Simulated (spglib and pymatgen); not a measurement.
# DySb in Fm-3m

Space group Fm-3m (No. 225); a = 6.1905 Å, b = 6.1905 Å, c = 6.1905 Å, α = 90.00°, β = 90.00°, γ = 90.00°

| atom | site | symmetry | x | y | z |
|---|---|---|---|---|---|
| Dy | 4a | m-3m | 0.0000 | 0.0000 | 0.0000 |
| Sb | 4b | m-3m | 0.5000 | 0.5000 | 0.5000 |

All Sb atoms are moved by 0.15 Å along [001], the rest is kept.

Question: Give the symmetry of the changed crystal and its independent sites.

Answer: Tetragonal, point group 4mm (order 8, from 48), Pearson symbol tI4. (No energy is implied.) Sites in one of the equivalent settings:

Space group I4mm (No. 107); a = b = 4.3773 Å, c = 6.1905 Å, α = β = γ = 90.00°

| atom | site | symmetry | x | y | z |
|---|---|---|---|---|---|
| Dy | 2a | 4mm | 0.0000 | 0.0000 | 0.0000 |
| Sb | 2a | 4mm | 0.0000 | 0.0000 | 0.4758 |

The structure is the DFT-relaxed one (GGA, GGA+U or r2SCAN) of Materials Project entry mp-1007. Worked out with spglib and pymatgen to 0.01 Å.
